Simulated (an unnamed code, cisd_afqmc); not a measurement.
System: SiF, charge 0, doublet. SiF (SMILES F[Si], doublet).
B3LYP-D3(BJ)/def2-TZVP minimum from the unnamed code:
```
Si
F 1 1.6188
```
Charge 0, spin multiplicity 2.

Total energies in cc-pV(D+d)Z, 11 correlated electrons, 6 frozen orbitals. UHF or UKS for unpaired electrons; spin-orbit terms are left out. Correlated methods leave the cores frozen. No relativity. AFQMC is phaseless with a CISD trial state; ± is one standard error, without the phaseless bias. Outlying blocks are dropped, and bars are widened where a walk drifts. Over all cases where full CI ran beside it in this data, AFQMC minus full CI had a median of +0.1 mEh and passed +0.4 mEh in a tenth of the cases.

```json
[
 {"method": "HF", "program": "unnamed code", "energy (Eh)": "-388.36434", "minus CCSDTQ (mEh)": "271.18"},
 {"method": "MP2", "program": "unnamed code", "energy (Eh)": "-388.61222", "minus CCSDTQ (mEh)": "23.31"},
 {"method": "CCSD", "program": "unnamed code", "energy (Eh)": "-388.62914", "minus CCSDTQ (mEh)": "6.39"},
 {"method": "CCSD(T)", "program": "unnamed code", "energy (Eh)": "-388.63443", "minus CCSDTQ (mEh)": "1.09"},
 {"method": "CCSDT(Q)", "program": "unnamed code", "energy (Eh)": "-388.63559", "minus CCSDTQ (mEh)": "-0.06"},
 {"method": "CCSDTQ", "program": "unnamed code", "energy (Eh)": "-388.63553", "minus CCSDTQ (mEh)": "0.00"},
 {"method": "AFQMC/CISD", "program": "cisd_afqmc", "energy (Eh)": "-388.6354 ± 0.0005", "minus CCSDTQ (mEh)": "0.2 ± 0.5"}
]
```

Rough core times of the unnamed code's runs on a shared machine: CCSD(T) under 20 s, CCSDT(Q) 30 s, CCSDTQ 30 min.
